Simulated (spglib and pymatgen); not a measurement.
Y$_{2}$Ga$_{2}$Fe$_{15}$ structure problem

A powder of Y₂Ga₂Fe₁₅ is trigonal.

Simulated powder pattern, Co Kα, λ = 1.79026 Å (kinematic, ideal powder, no thermal factors, no anomalous dispersion; the 18 strongest lines at most, above 1 %, up to 2θ = 90°):

| 2θ (°) | I/Imax (%) |
|---|---|
| 16.29 | 7.1 |
| 35.12 | 13 |
| 36.31 | 13 |
| 43.03 | 46 |
| 44.26 | 31 |
| 50.11 | 69 |
| 50.32 | 100 |
| 50.92 | 37 |
| 51.21 | 21 |
| 51.41 | 13 |
| 56.71 | 58 |
| 57.27 | 15 |
| 73.28 | 6.0 |
| 73.75 | 5.8 |
| 74.24 | 14 |
| 74.47 | 11 |
| 84.24 | 16 |
| 89.85 | 5.4 |

**Question.** Assign Miller indices and find the cell.

**Answer.** Centring R, a = 8.454 Å, b = 8.454 Å, c = 12.494 Å, α = 90.00°, β = 90.00°, γ = 120.00°. Lines: 16.29° (1 0 -1 1), 35.12° (1 1 -2 3), 36.31° (1 0 -1 4), 43.03° (3 0 -3 0), 44.26° (0 2 -2 4), 50.11° (2 2 -4 0), 50.32° (0 3 -3 3)+(3 0 -3 3), 50.92° (0006), 51.21° (2 1 -3 4), 51.41° (2 0 -2 5), 56.71° (2 2 -4 3), 57.27° (1 1 -2 6), 73.28° (2 1 -3 7), 73.75° (4 1 -5 3)+(1 4 -5 3), 74.24° (2 2 -4 6), 74.47° (3 2 -5 4), 84.24° (3 3 -6 3), 89.85° (4 1 -5 6)+(1 4 -5 6). The structure behind the pattern has space group R-3m, hexagonal axes (No. 166); the lines alone need not fix it.

The structure is the DFT-relaxed one (GGA, GGA+U or r2SCAN) of Materials Project entry mp-1188725. By spglib and pymatgen, symprec 0.01 Å.
